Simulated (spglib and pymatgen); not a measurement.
Film: CaFeSeO, Pnma (No. 62), a = 6.0342 Å, b = 3.9373 Å, c = 13.4944 Å, α = β = γ = 90.00°.

Substrate: CaF2, Fm-3m (No. 225), a = b = c = 5.5160 Å, α = β = γ = 90.00°; face (110).

Q: Find a small coincidence cell for low-index faces of CaFeSeO on CaF2 (110), and its misfit.

A: This is not unique; one that fits is lattice matching after Zur and McGill, cells up to 250 Å², about 3 % in length and 1 % in angle, strain as put on the film; geometry alone, chemistry at the interface ignored.

```json
[
 {"film face": "(100)", "film meshes": "2", "substrate meshes": "5", "area (Å²)": "107.6", "side 1 (Å)": "3.90", "side 2 (Å)": "27.58", "angle (°)": "90.0", "strain 1 (%)": "-0.9", "strain 2 (%)": "+2.2"},
 {"film face": "(010)", "film meshes": "none", "substrate meshes": "–", "area (Å²)": "–", "side 1 (Å)": "–", "side 2 (Å)": "–", "angle (°)": "–", "strain 1 (%)": "–", "strain 2 (%)": "–"},
 {"film face": "(001)", "film meshes": "8", "substrate meshes": "9", "area (Å²)": "193.6", "side 1 (Å)": "3.90", "side 2 (Å)": "49.64", "angle (°)": "90.0", "strain 1 (%)": "-0.9", "strain 2 (%)": "+2.8"},
 {"film face": "(110)", "film meshes": "none", "substrate meshes": "–", "area (Å²)": "–", "side 1 (Å)": "–", "side 2 (Å)": "–", "angle (°)": "–", "strain 1 (%)": "–", "strain 2 (%)": "–"}
]
```

CaF2: Coordinates from mp-2741 of the Materials Project (computed, not measured).

Structure: Materials Project mp-1104614, relaxed with DFT. Analysis: spglib and pymatgen, 0.01 Å.
